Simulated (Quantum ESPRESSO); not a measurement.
# How field gradients follow strain in Ba₂LuNbO₆ (Fm-3m)

```
Ba2LuNbO6
1.0
    0.00000     4.20116     4.20116
    4.20116     0.00000     4.20116
    4.20116     4.20116     0.00000
Ba Lu Nb O
2 1 1 6
Direct
  0.75000   0.75000   0.75000
  0.25000   0.25000   0.25000
  0.50000   0.50000   0.50000
  0.00000   0.00000   0.00000
  0.76319   0.23681   0.76319
  0.23681   0.76319   0.23681
  0.76319   0.23681   0.23681
  0.23681   0.76319   0.76319
  0.76319   0.76319   0.23681
  0.23681   0.23681   0.76319
```
The cell was made here from a computed Materials Project entry: atoms relaxed in the unchanged cell (PBE without dispersion, pw.x of a modified build of Quantum ESPRESSO, symmetry kept). The parent is Ba2LuNbO6 in Fm-3m; whether this form has been observed was not checked. Stability against distortions was not tested. The run has no spin polarisation.

The last row's change in full: strained by +2 % along the cube axis and by -1 % across it, atoms relaxed (PBE, pw.x of Quantum ESPRESSO); the other rows go along the same path.

Method: field gradients by the PAW reconstruction of the field gradient on a scalar-relativistic PBE ground state (Quantum ESPRESSO, JTH datasets), 22.5 Ha, k-mesh 5×5×5 through Γ. Values are those of the named site's first atom. Cores are frozen. Against all-electron runs on small test molecules, this scheme's |Vzz| missed by −2 to +6 % on O. Ba, Lu, Nb had no test against all-electron runs. Spin–orbit coupling is left out, a limit on Ba, Lu.

Unchanged cell: Vzz Ba (a.u.) = 0.000, Vzz Lu (a.u.) = 0.000, Vzz Nb (a.u.) = 0.000, Vzz O2 (a.u.) = -0.072.

How do these values move along the path (axial strain (%): -2, +2)?


```
axial strain (%)  Vzz Ba (a.u.)  Vzz Lu (a.u.)  Vzz Nb (a.u.)  Vzz O2 (a.u.)
----------------  -------------  -------------  -------------  -------------
-2                       -0.025         -1.376         -0.673         -0.175
0                         0.000          0.000          0.000         -0.072
+2                        0.056          1.300          0.638          0.026
```

As single numbers, gradients under 0.02 a.u. lie near what cutoff and mesh leave (some 0.003 a.u. in our sweeps); these rows share cutoff and mesh counts, so their differences are steadier.
